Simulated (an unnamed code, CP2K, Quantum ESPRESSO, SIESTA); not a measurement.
**BC7 (P1, 8 atoms in the cell) computed with different codes at matched settings**

Self-consistent single point.

```
CELL_PARAMETERS angstrom
      2.53582     0.00000     0.00000
     -1.26791     2.19609     0.00000
      0.00000     0.00000     8.52227
ATOMIC_POSITIONS crystal
  B  0.00397 0.99657 0.32215
  C  0.00285 0.00148 0.51108
  C  0.33352 0.65932 0.99752
  C  0.34313 0.67500 0.81952
  C  0.66444 0.33841 0.75349
  C  0.64238 0.31644 0.57265
  C  0.67394 0.32819 0.06597
  C  0.66910 0.35126 0.24009
```

Shared settings, as the unnamed code writes them: kpoints.mp_grid.grid = 10 10 3; scf.occupations.method = gaussian; scf.occupations.width = 0.0147 Ry. Potentials and cutoffs stand in the table.

| code | model | pressure (GPa) | largest force (eV/Å) | cutoff |
|---|---|---|---|---|
| Quantum ESPRESSO | LDA (PZ), GBRV 1.5 ultrasoft (LDA) pseudopotentials | -13.11 | 1.786 | 40 Ry |
| CP2K | LDA (Pade form), GPW, DZVP-MOLOPT-SR-GTH basis, GTH-PADE potentials (GTH_POTENTIALS) | -12.51 | 1.806 | grid 400 Ry |
| SIESTA | LDA PW92, numerical atomic orbitals DZP, PseudoDojo LDA standard norm-conserving potentials (rewritten from UPF to PSML) | -5.64 | 1.947 | grid 400 Ry |
| unnamed code | LDA (PW92), PAW files made with PBE | -14.02 | 1.778 | default |

Size of the force on each atom (eV/Å): Sizes of forces hide their directions.

| code | B1 | C2 | C3 | C4 | C5 | C6 | C7 | C8 |
|---|---|---|---|---|---|---|---|---|
| Quantum ESPRESSO | 0.373 | 1.364 | 1.596 | 1.699 | 0.894 | 1.786 | 1.035 | 0.847 |
| CP2K | 0.359 | 1.379 | 1.617 | 1.716 | 0.909 | 1.806 | 1.054 | 0.813 |
| SIESTA | 0.471 | 1.543 | 1.726 | 1.828 | 0.993 | 1.947 | 1.230 | 0.816 |
| unnamed code | 0.369 | 1.354 | 1.587 | 1.690 | 0.889 | 1.778 | 1.026 | 0.844 |

The spread over the programs that give each value: pressure within 8.38 GPa; largest force within 0.169 eV/Å.

CP2K and SIESTA use small atom-centred bases, whose incompleteness enters pressures, forces and empty levels differently from a plane-wave cutoff. The unnamed code's pressure is given at a fixed set of plane waves, as the other plane-wave codes print theirs; with its correction for the finite basis it is -13.33 GPa (the shift of 0.69 GPa shows how far the cutoff is from converged). The same LDA comes in different parametrisations, which differ slightly. In the pressure, CP2K (by 1.05) and SIESTA (by 7.93) lie more than 1 GPa from the median of the plane-wave programs. In the force vectors, SIESTA (by 0.222) lies more than 0.08 eV/Å from the median of the plane-wave programs.

The starting cell comes from a database of computed structures (which also holds hypothetical and non-ambient phases and stackings), without a prior relaxation at this level. Its atoms were displaced at random from the sites of space group no. 156.

Keys are those of the unnamed code.
